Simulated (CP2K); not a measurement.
Consider 5-borylpyrimidine at its PBE geometry (Å).

```xyz
12

B     2.1126    0.1031   -0.0531
C     0.5784    0.0268   -0.0129
C    -0.2295    1.1111    0.3913
N    -1.5692    1.0676    0.4323
C    -2.1155   -0.1026    0.0539
N    -1.4785   -1.2137   -0.3584
C    -0.1401   -1.1299   -0.3826
H     2.7505   -0.8465   -0.4080
H     2.6706    1.1125    0.2701
H     0.2321    2.0543    0.6980
H    -3.2069   -0.1581    0.0829
H     0.3956   -2.0247   -0.7135
```

Method: CP2K XAS_TDP, all-electron GAPW, PBEh(45%), aug-cc-pVDZ, TDA, GW2X-corrected core level, no relativity.

Question: Where do the N K-edge lines lie, and how strong are they?

Leading lines: N4 399.84 eV. The leading line of an atom is its first one with 35 % of the strongest within 2.5 eV of its lowest line over the strength cut. Core ionisation energies at this level: N4 406.06 eV.

The first six lines of each atom with a strength over 0.0015:

```csv
atom,energy (eV),states,"strength, one atom",above the computed threshold
"N4 (bonded to 2 C), 2 alike",399.84,1,0.0495,
,404.04,1,0.0030,
,405.41,1,0.0019,
,407.33,1,0.0020,yes
,407.55,1,0.0039,yes
,407.94,2,0.0021,yes
```

Lines are vertical, at one geometry, with no vibrational structure. GW2X ionisation energies and lines can be off by 1 to 2 eV either way, and a good line position may hide errors that cancel. These values hold no scalar relativity, about 0.2 eV for N 1s. Rydberg lines, and the discretised continuum above threshold, depend on the basis and the box.

Run time: 32 s on 2 threads of Arm Neoverse V1, shared host (CP2K, core-level spectrum, PBEh(45%), all-electron, C4H5BN2, 12 atoms, basis aug-cc-pVDZ).

[Banner, clock and machine lines of the logs are left out without a mark of their own.]

[Logs are printed without paths, hosts, clocks, repeated set-up lines and the standing remarks that a program may print on its own settings, such as how far it seeks lower states.]

[Hosts, paths, dates, database ids (printed as entryN), source tags and the programs' standing remarks are cut or masked in the printed files.]
